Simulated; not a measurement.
Some atoms of an NVE trajectory of Mo, cell Mo48, held well above this temperature first [in the run: it was liquid; mean temperature 3608 K (target 3620 K); density 8.48 g/cm³, volume +4 % from the start cell's; mean pressure -0.4 GPa against a target of 0]; time step 2.0 fs, velocity Verlet. All values below come from PBE (plane waves, PAW). On the run's last frame a denser k-mesh moved the forces by 0.051 eV/Å rms, the static pressure by -0.02 GPa and the free energy by 0 meV/atom, which is about how far such values are converged.

| atom | mass (u) | x y z (Å) | v (Å/fs) | F (eV/Å) |
|---|---|---|---|---|
| Mo2 | 95.950 | -2.61228 -0.11211 -0.45366 | 0.004784 -0.000764 0.008827 | 0.2250 -0.8377 2.2251 |
| Mo3 | 95.950 | 8.31715 -2.11893 9.62893 | -0.002027 -0.000811 0.004688 | 0.0912 -0.3209 1.1884 |
| Mo16 | 95.950 | -4.98323 -0.36606 -2.66432 | 0.004990 0.008352 -0.000247 | -1.6239 -1.8184 0.8314 |
| Mo22 | 95.950 | 4.32374 3.90683 3.70632 | -0.005904 0.009480 -0.002511 | -0.3950 1.9384 0.7056 |

### Question
Give their positions one step later.

### Answer
x' = x + vΔt + FΔt²/(2m), with 1 eV/(Å·u) = 0.0096485 Å/fs².
| atom | x' y' z' (Å) |
|---|---|
| Mo2 | -2.60267 -0.11381 -0.43556 |
| Mo3 | 8.31312 -2.12062 9.63854 |
| Mo16 | -4.97358 -0.34972 -2.66464 |
| Mo22 | 4.31185 3.92618 3.70144 |
